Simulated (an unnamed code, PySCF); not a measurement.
Dissociation curve of CH, doublet.

Levels: ROHF/cc-pVTZ (PySCF); UHF/cc-pVTZ (PySCF); UKS-TPSSh = PySCF 2.14.0 with unrestricted TPSSh/cc-pVTZ; UKS-PBE0 = unrestricted PBE0/cc-pVTZ (PySCF 2.14.0); ROCCSD = CCSD on ROHF/cc-pVTZ, frozen core (unnamed code); ROCCSD(T) = CCSD(T) on ROHF/cc-pVTZ, frozen core (unnamed code); UCCSD = CCSD on UHF/cc-pVTZ, frozen core in the unnamed code; UCCSD(T) = CCSD(T) on UHF/cc-pVTZ, frozen core in the unnamed code; CASSCF(5,5)/cc-pVTZ (unnamed code); MRCISD+Q = FIC MRCISD+Q on CASSCF(5,5)/cc-pVTZ, frozen core (unnamed code); NEVPT2 = SC NEVPT2 on CASSCF(5,5)/cc-pVTZ, frozen core in the unnamed code; NEVPT4(SD) = FIC NEVPT4(SD) on CASSCF(5,5)/cc-pVTZ, frozen core in the unnamed code; ROCCSDT = CCSDT on ROHF/cc-pVTZ, frozen core (unnamed code); UCCSDT = CCSDT on UHF/cc-pVTZ, frozen core (unnamed code); UCCSDT(Q) = CCSDT(Q) on UHF/cc-pVTZ, frozen core run with the unnamed code; UKS-PBE = unrestricted PBE/cc-pVTZ (unnamed code); FCI = full CI/cc-pVTZ, frozen core in the unnamed code.

All curves are set to zero at 1.13 Å and compared with full CI in the same basis at 1.13, 1.15, 1.19, 1.25, 1.29, 1.39, 1.54 Å.

### Question
Which method stays most parallel to full CI over these points, and which least?

### Answer
UCCSDT(Q) has the smallest spread and UHF the largest. In order (mEh): UCCSDT(Q) 0.01, UCCSDT 0.04, ROCCSDT 0.06, UCCSD(T) 0.07, MRCISD+Q 0.14, NEVPT4(SD) 0.23, ROCCSD(T) 0.25, UKS-TPSSh 0.68, UCCSD 1.10, ROCCSD 1.33, NEVPT2 1.52, UKS-PBE0 1.88, UKS-PBE 3.80, CASSCF(5,5) 4.30, ROHF 11.31, UHF 11.96.

Errors against full CI at some of the points (mEh):

| method | 1.39 Å | 1.54 Å |
|---|---|---|
| UCCSDT(Q) | 0.0 | 0.0 |
| UCCSDT | 0.0 | 0.0 |
| ROCCSDT | 0.0 | 0.1 |
| UCCSD(T) | -0.1 | 0.0 |
| MRCISD+Q | 0.1 | 0.1 |
| NEVPT4(SD) | -0.1 | -0.2 |
| ROCCSD(T) | 0.1 | 0.2 |
| UKS-TPSSh | -0.2 | 0.5 |
| UCCSD | 0.5 | 1.1 |
| ROCCSD | 0.7 | 1.3 |
| NEVPT2 | -1.0 | -1.5 |
| UKS-PBE0 | 0.6 | 1.9 |
| UKS-PBE | -3.0 | -3.8 |
| CASSCF(5,5) | -2.7 | -4.3 |
| ROHF | 6.4 | 11.3 |
| UHF | 7.6 | 12.0 |

The scan ran from 0.89 to 4.53 Å; beyond the distances shown one of the unrestricted levels run for this scan, shown here or not, changes its spin distribution in one step. The unrestricted determinant behind UHF, UCCSD, UCCSD(T), UCCSDT, UCCSDT(Q) is spin-contaminated at 0.89 to 1.54 Å (<S²> up to 1.2, against 0.75 for a pure doublet). The unrestricted determinant behind UKS-TPSSh, UKS-PBE0 is spin-contaminated at 0.89 to 1.19 Å (<S²> up to 1.0, against 0.75 for a pure doublet). The unrestricted determinant behind UKS-PBE is spin-contaminated at 0.89 to 1.08 Å (<S²> up to 1.0, against 0.75 for a pure doublet).
